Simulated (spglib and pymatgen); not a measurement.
K$_{3}$NaMnCl$_{6}$: one structure

An unreduced description of a crystal follows.

```cif
data_Cl12K6Mn2Na2
_chemical_formula_sum 'Cl12 K6 Mn2 Na2'
_space_group_name_H-M_alt 'P 1'
_space_group_IT_number 1
_cell_length_a 12.18798
_cell_length_b 14.83408
_cell_length_c 11.72455
_cell_angle_alpha 145.309
_cell_angle_beta 58.684
_cell_angle_gamma 145.247
loop_
_space_group_symop_operation_xyz
  'x, y, z'
loop_
_atom_site_label
_atom_site_type_symbol
_atom_site_fract_x
_atom_site_fract_y
_atom_site_fract_z
_atom_site_occupancy
Cl1 Cl 0.09443 0.01784 0.38542 1
Cl2 Cl 0.76072 0.85042 0.05171 1
Cl3 Cl 0.17600 0.35494 0.97805 1
Cl4 Cl 0.63465 0.68752 0.64434 1
Cl5 Cl 0.17600 0.76570 0.25935 1
Cl6 Cl 0.09443 0.93966 0.77041 1
Cl7 Cl 0.30207 0.51784 0.38542 1
Cl8 Cl 0.84229 0.26570 0.25935 1
Cl9 Cl 0.76072 0.43966 0.77041 1
Cl10 Cl 0.63465 0.35042 0.05171 1
Cl11 Cl 0.84229 0.18752 0.64434 1
Cl12 Cl 0.30207 0.85494 0.97805 1
K1 K 0.59083 0.35268 0.51488 1
K2 K 0.72341 0.10773 0.89241 1
K3 K 0.34588 0.60773 0.89241 1
K4 K 0.21331 0.09763 0.13736 1
K5 K 0.34588 0.85268 0.51488 1
K6 K 0.59083 0.59763 0.13736 1
Mn1 Mn 0.96836 0.10268 0.01488 1
Mn2 Mn 0.96836 0.60268 0.01488 1
Na1 Na 0.96836 0.35268 0.51488 1
Na2 Na 0.96836 0.85268 0.51488 1
```

Question: What is the symmetry of this crystal? Give space group, standard cell and sites.

Answer: Trigonal, point group -3m, Pearson symbol hR22; the primitive cell holds 22 atoms. Sites, in one of the equivalent choices of origin:

Space group R-3c, hexagonal axes (No. 167); a = b = 12.188 Å, c = 14.067 Å, α = β = 90.00°, γ = 120.00°

```
atom  site  symmetry       x       y       z
----  ----  --------  ------  ------  ------
K      18e        .2  0.3775  0.3775  0.2500
Na      6a        32  0.0000  0.0000  0.2500
Mn      6b       -3.  0.0000  0.0000  0.0000
Cl     36f         1  0.1804  0.1533  0.1086
```

Structure: Materials Project mp-1191678, relaxed with DFT. Analysis: spglib and pymatgen, 0.01 Å.
